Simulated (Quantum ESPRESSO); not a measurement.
```
NaRb2I6Sb
1.0
    0.00000     6.17013     6.17013
    6.17013     0.00000     6.17013
    6.17013     6.17013     0.00000
Rb Na Sb I
2 1 1 6
Cartesian
  9.25520   9.25520   9.25520
  3.08507   3.08507   3.08507
  6.17013   6.17013   6.17013
  0.00000   0.00000   0.00000
  3.02373   6.17013   6.17013
  9.31653   6.17013   6.17013
  6.17013   3.02373   6.17013
  6.17013   9.31653   6.17013
  6.17013   6.17013   3.02373
  6.17013   6.17013   9.31653
```
The geometry is a computed Materials Project entry, not a measured one. It is Rb2NaSbI6 in Fm-3m; whether this form has been observed was not checked. Stability against distortions was not tested.

A lattice sum over point charges, one formal value an element (Rb +1, Na +1, Sb +3, I -1), with no Sternheimer factor, costs far less than a self-consistent run. Taken along the main axis of each site's self-consistent tensor, it gives:

```tsv
site	V along that axis, point charges (a.u.)
I (atoms 5, 6, 7, 8, 9, 10)	0.028
```

Problem. How do the values of a PBE PAW density (pw.x of a modified build of Quantum ESPRESSO, JTH datasets) with the all-electron reconstruction of Petrilli and co-workers compare?

Solution. 
```json
[
 {"site": "I", "Vzz, PAW (a.u.)": "4.235", "PAW over point charges": "150"}
]
```
  Cores are frozen. I had no test against all-electron runs. Spin–orbit coupling is left out, a limit on I.
